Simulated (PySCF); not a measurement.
Level of theory: CAM-B3LYP-D3(BJ)/def2-TZVP in PySCF 2.14.0. Isolated molecules, 0 K electronic values unless said otherwise. One relaxed conformer stands for a flexible species; it need not be the lowest. Excitations are Tamm–Dancoff values on a coarser integration grid. The basis has no diffuse functions, so Rydberg states are missing or too high.

Reference species (SMILES): `B=BBC` (neutral, multiplicity 1).

- brightest of the four lowest singlets (TDA): 4.75 eV
- S1 excitation (TDA): 0.25 eV
- T1 excitation (TDA): 2.16 eV
- S1 oscillator strength: 0.000

Changed species: `C=BBB`.

Task: Give the shifts of the brightest of the four lowest singlets (TDA), S1 excitation (TDA), T1 excitation (TDA) and S1 oscillator strength.

Result: the brightest of the four lowest singlets (TDA) increases by 0.28 eV, to 5.03 eV; the S1 excitation (TDA) increases by 3.69 eV, to 3.94 eV; the T1 excitation (TDA) goes up by 0.43 eV, to 2.59 eV; the S1 oscillator strength hardly moves.
